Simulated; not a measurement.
## P (layers cut from the bulk crystal): a many-body input that goes wrong, and its mend

A first try at the G0W0 gap of P (layers cut from the bulk crystal), what the program said, and an input that works.

Method: G0W0 on PBE, plane waves, PAW.

### Step 1. The structure

The cell holds 4 atoms: 4 P. Cell: a = 4.439 Å, b = 3.297 Å, c = 27.400 Å, α = 90.0°, β = 90.0°, γ = 90.0°. It derives from P. Vacuum lies along c.

The structure was relaxed with PBE-D3(BJ). The runs that relaxed it are not among those shown. The default PAW set here is soft_2. Its files were made with PBE. The Coulomb interaction is cut off across the vacuum.

### Step 2. First try

Input file input.yaml:

```yaml
crystal:
  lattice:
    - [4.4390622987, 0.0, 0.0]
    - [0.0, 3.2970572555, 0.0]
    - [0.0, 0.0, 27.4]
  atoms:
    - { symbol: P, position: [0.4175124655, 0.3983795, 0.4612794121] }
    - { symbol: P, position: [0.0824875345, 0.8983795, 0.4612794121] }
    - { symbol: P, position: [0.9175124655, 0.8983795, 0.5387205879] }
    - { symbol: P, position: [0.5824875345, 0.3983795, 0.5387205879] }
  periodic: [true, true, false]
kpoints:
  mp_grid: { grid: [4, 6, 1] }
hamiltonian:
  xc: pbe
scf:
  occupations: { method: fixed }
gw:
  n_empty_bands: 423
  ecut_chi: 60
  qp_bands: [v2, c2]
  qp_kpoints: [[0.137, 0.291, 0]]
  screening: { model: contour_deformation }
```

On the command line:

```
$ dft run input.yaml --threads 2 --pin off --max-ram 92160MiB --backend cuda --events-out ev --progress --plain --runs-dir out --devices 1 --max-vram 13GiB  # rebuilt from the run's record
```

Numbers of over 12 decimals in the logs are rounded to 6 here.

Log:

```text
Error: invalid value for `gw.qp_kpoints`: the listed point [0.137, 0.291, 0.0] is no point of the k-mesh [4, 6, 1] (kpoints.mp_grid); the nearest is [0.25, 0.333333, 0.0]
```

Elapsed: 0.08 s, on 2 threads of AMD EPYC 7R13 (Zen 3), shared host; peak memory 0.1 GiB.

Q: What is the fault?

The run ended with an error.

The fault: point off the mesh. Quasiparticle levels are computed on points of the mesh alone.

### Step 3. A better input

Now the one-shot GW correction: screening in the RPA, then the self-energy of the levels asked for.

input.yaml, the sections that differ from step 2:

```yaml
kpoints:
  mp_grid: { grid: [4, 4, 1] }
gw:
  n_empty_bands: 302
  ecut_chi: 48.0
  qp_bands: [v2, c2]
  qp_kpoints: band_edges
  screening: { model: contour_deformation }
# crystal, hamiltonian, scf: as in step 2
```

Log:

```text
GPUs: using 1 of 1 available (devices: 1).
[...]
device memory: the entry about to start is reckoned to put 1.2 GiB on a device that reports 57.3 GiB free (of which the cap on the GPU budget leaves the run 13.0 GiB)
GPU FFT provider: cuFFT
GPU libraries: cuBLAS 13.8.2, cuFFT 12.4.0, cuSOLVER 12.3.4
Crystal: 4 atoms, lattice volume = 401.022 Å³
Basis set: ecut = 420 eV, 7891 PW (Γ)
Bands: 14, of which v1, the nominal top of the filled ones, is band 10 counted from 1 (9 counted from 0)
Symmetry: 8 space group operations
[...]
k-points: 9 of 16
[...]
GPU buffer pool allocated for 138240 grid points (all kernels)
GPU transforms: local potential and band sums: pruned to the plane-wave sphere, on 30×24×192
[...]
SCF iter   1: F=—  HF=-3022.551812 eV  |F-HF|=—  |Δ(HF+E_count)|=         —  Δρ=1.10e-3  dr2=6.53e-3  ethr=1.77e-3  ⟨swp⟩=7.4  Hψ=954  notcnv=0  defer=16
[...]
0     9     -6.6896   -17.1790     2.0834   -15.0276  0.6595    -6.7582    -6.7576  root
     0    10     -4.9060   -15.2298     1.3707   -13.7562  0.6645    -5.0102    -5.0089  root
     0    11     -4.1733    -7.6209    -3.2442   -11.2811  0.6773    -3.7239    -3.7573  root
     0    12     -3.3666    -7.6842    -4.1392   -12.3524  0.6700    -2.7667    -2.8375  root
     1     9     -6.5992   -15.3170     2.1551   -12.9258  0.6476    -6.8437    -6.8353  root
     1    10     -5.3799   -15.6779     1.5915   -13.9809  0.6593    -5.4866    -5.4853  root
     1    11     -3.6619    -8.0971    -3.7174   -12.3015  0.6722    -3.1214    -3.1749  root
     1    12     -3.4703    -7.5728    -3.5486   -11.5761  0.6731    -2.9725    -3.0156  root
[...]
8     9     -6.2100   -15.5229     2.0686   -13.2457  0.6485    -6.4250    -6.4186  root
     8    10     -6.2100   -15.5229     2.0686   -13.2457  0.6485    -6.4250    -6.4186  root
     8    11     -2.5100    -7.4043    -3.9528   -11.8537  0.6677    -1.9556    -2.0134  root
     8    12     -2.5100    -7.4043    -3.9528   -11.8537  0.6677    -1.9556    -2.0134  root
[key lines of the parts left out:]
SCF converged after 6 iterations
Free energy (F): -3022.551286 eV
Fermi energy:    -4.906028 eV
```

The job ended after 16 s (1 × NVIDIA H100 80GB HBM3 (shared by 6 runs) with 2 threads; peak memory 1.6 GiB).

This step gave:

- bands summed: 312
- plane waves in the screening matrix: 309
- q-points in the mesh: 16
- G0W0 gap on the mesh: 1.252 eV
- k of the valence top: 0, 0, 0
- k of the conduction bottom: 0, 0, 0
- starting gap on the mesh: 0.7327 eV
- Z at the valence top: 0.6645
- Z at the conduction bottom: 0.6773
- least direct G0W0 gap on the computed points: 1.252 eV

The gap on the mesh goes from 0.73 eV to 1.25 eV, a correction of +0.52 eV. Between the two edge states, bare exchange in place of the xc potential would open the gap by 5.13 eV, and correlation takes back 4.61 eV.

### Step 4. What came out

```yaml
first_try: refused after 0.08 s
better_run: G0W0 gap on the mesh 1.25 eV (4×4×1 mesh, 302 empty bands, screening to 48 eV)
```

In words: The second run differs in: mesh, empty bands, screening cutoff (eV) and points asked. Bands and cutoff are finite, so the gap is not at the basis limit. The miss can reach some tenths of an eV and take either sign; the mesh is an error of its own. The mesh in the plane is coarse for a sheet; gap and any exciton binding can still move on denser ones.

[Paths, hosts, dates, memory and timing lines, banners, echoed tables and standing remarks are left out of the program output.]

[Logs are printed without paths, hosts, clocks, repeated set-up lines and the standing remarks that a program may print on its own settings, such as how far it seeks lower states.]

[Runs of the session that timed out or met a known fault of the program may be left out.]

[Cells called generated may have been cut or substituted from an entry of the Crystallography Open Database or the Materials Project.]

[Hosts, paths, dates, database ids (printed as entryN), source tags and the programs' standing remarks are cut or masked in the printed files.]
